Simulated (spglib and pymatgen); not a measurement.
Film: NiAsRh, P4/nmm, origin choice 1 (No. 129), a = b = 3.5856 Å, c = 6.1122 Å, α = β = γ = 90.00°.

Substrate: TiO2, P4₂/mnm (No. 136), a = b = 4.5998 Å, c = 2.9592 Å, α = β = γ = 90.00°; face (110).

### Question
Find a small coincidence cell for low-index faces of NiAsRh on TiO2 (110), and its misfit.

### Answer
This is not unique; one that fits is lattice matching after Zur and McGill, cells up to 250 Å², about 3 % in length and 1 % in angle, strain as put on the film; geometry alone, chemistry at the interface ignored.

```csv
film face,film meshes,substrate meshes,area (Å²),side 1 (Å),side 2 (Å),angle (°),strain 1 (%),strain 2 (%)
(001),18,12,231.0,11.01,21.44,78.2,-2.9,+2.5
(100),8,9,173.3,7.15,24.46,82.3,-0.3,-1.0
(110),none,–,–,–,–,–,–,–
(101),9,12,231.0,7.15,32.33,89.3,+0.9,+0.2
```

TiO2: Coordinates from mp-2657 of the Materials Project (computed, not measured).

Coordinates from mp-19768 of the Materials Project (computed, not measured). Worked out with spglib and pymatgen to 0.01 Å.
